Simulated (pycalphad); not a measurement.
CALPHAD calculation (pycalphad, COST 507 light-alloy database (1999)), 1 atm. The data set is of 1999 and partly superseded. Phase fractions are per mole of atoms.

**Question.** Give the equilibrium state of Al-0.66Li-13.85Mg (at.%) at 277 °C.

**Answer.** fcc, fraction 0.773, with 0.85 Li, 6.5 Mg at.%; ALMG_BETA, fraction 0.227, with no Li, 38.9 Mg at.%.

**Question.** Give the equilibrium state of Al-0.66Li-13.85Mg (at.%) at 552 °C.

**Answer.** 
```
T = 825.00 K, P = 101325 Pa, N = 1 mol of atoms
G = -34664 J/mol, H = 18818 J/mol, S = 64.83 J/(mol K)  (SER reference)
chemical potentials (J/mol): Al -32087, Li -82164, Mg -48306
phase             fraction      x(Al)      x(Li)      x(Mg)
FCC_A1              0.5312     0.9202     0.0064     0.0734
LIQUID              0.4688     0.7809     0.0069     0.2122
```

Database names, with the compositions (at.%) that they take in these runs: ALMG_BETA: Al 61 Mg 39. FCC_A1 is fcc. An entry "none" or "no" means that the model of the phase leaves that element out.
